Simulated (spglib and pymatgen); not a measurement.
This cell was written in a non-standard basis with a shifted origin.

```
Zr6Ga2Fe
1.0
   -1.09551    -5.66920    -5.31313
    0.70036     2.16992    -2.45975
    6.02974    -4.49119    -2.24517
Fe Ga Zr
1 2 6
Direct
  0.44492   0.33123   0.73448
  0.77825   0.83123   0.06781
  0.11158   0.83123   0.40114
  0.44492   0.83123   0.98387
  0.19553   0.83123   0.73448
  0.69431   0.83123   0.48509
  0.44492   0.33123   0.33194
  0.84746   0.33123   0.73448
  0.04238   0.33123   0.13702
```

Task: Determine the space group and list the independent atoms.

Result: Hexagonal, point group -6m2, Pearson symbol hP9; the primitive cell holds 9 atoms. Sites, in one of the equivalent choices of origin:

Space group P-62m (No. 189); a = b = 7.847 Å, c = 3.354 Å, α = β = 90.00°, γ = 120.00°

```
atom  site  symmetry       x       y       z
----  ----  --------  ------  ------  ------
Zr      3g       m2m  0.7506  0.7506  0.5000
Zr      3f       m2m  0.0000  0.5975  0.0000
Ga      2d      -6..  0.3333  0.6667  0.5000
Fe      1a      -62m  0.0000  0.0000  0.0000
```

The structure is the DFT-relaxed one (GGA, GGA+U or r2SCAN) of Materials Project entry mp-1080526. Analysis: spglib and pymatgen, 0.01 Å.
